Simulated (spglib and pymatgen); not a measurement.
## LaZn5 in P6/mmm

Space group P6/mmm (No. 191); a = b = 5.404 Å, c = 4.238 Å, α = β = 90.00°, γ = 120.00°

```
atom  site  symmetry       x       y       z
----  ----  --------  ------  ------  ------
La      1a     6/mmm  0.0000  0.0000  0.0000
Zn      3g       mmm  0.5000  0.5000  0.5000
Zn      2c      -6m2  0.3333  0.6667  0.0000
```

Q: Generate every atomic position in the conventional cell.

A: 6 atoms, in fractional coordinates:

```
atom       x       y       z
----  ------  ------  ------
La    0.0000  0.0000  0.0000
Zn    0.0000  0.5000  0.5000
Zn    0.5000  0.0000  0.5000
Zn    0.5000  0.5000  0.5000
Zn    0.3333  0.6667  0.0000
Zn    0.6667  0.3333  0.0000
```

The structure is the DFT-relaxed one (GGA, GGA+U or r2SCAN) of Materials Project entry mp-2424. By spglib and pymatgen, symprec 0.01 Å.
